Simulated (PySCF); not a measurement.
Gas-phase reaction: 4 SiF₃ + N → 3 SiF₄ + SiN

Computed with PySCF and rigid-rotor harmonic-oscillator thermochemistry at 1 bar. Table values come from the NASA 1993 polynomials. After a fit of one offset per element over all species, the range-separated, M06-2X, PBE0/def2-QZVP and CCSD(T)/def2-TZVPP enthalpies, where run, lie to one side of the table for SiF₃ (+99 kJ/mol), SiN (+118 kJ/mol): a fault of the table's entry, another state or a shared error of the levels is possible; this was not checked at source. † marks an energy on the PBE0/def2-TZVP geometry and frequencies; other levels use their own. Open shells (unrestricted): SiF₃ (multiplicity 2), N (multiplicity 4), SiN (multiplicity 2); the rest are closed-shell singlets. B3LYP is the form with VWN-RPA correlation. For this reaction the table lies outside the span of B3LYP, M06-2X, PBE0, r2SCAN, ωB97M-V, ωB97X-V in their largest bases here; which side is off was not settled. The harmonic model lacks anharmonicity and excited electronic states, which grow with temperature; levels with a mode under 35 cm⁻¹ are left out. The table's entry may be an old estimate for SiF₃, SiN (not checked at source).

```tsv
level	ΔH°(298 K), kJ	minus table	ΔG°(1200 K), kJ
table	-603.8	-	-340.5
B3LYP/def2-TZVP†	-786.7	-182.9	-524.3
M06-2X/def2-TZVP†	-789.6	-185.8	-527.2
PBE/def2-TZVP†	-788.2	-184.4	-525.8
PBE0/def2-QZVP†	-758.8	-155.0	-496.4
PBE0/def2-SVP†	-756.4	-152.6	-494.0
PBE0/def2-TZVP	-759.4	-155.6	-496.9
r2SCAN/def2-TZVP†	-752.3	-148.5	-489.9
LDA/def2-TZVP†	-901.9	-298.1	-639.5
ωB97M-V/def2-TZVP†	-838.0	-234.2	-575.6
ωB97X-V/def2-TZVP†	-802.3	-198.5	-539.9
```
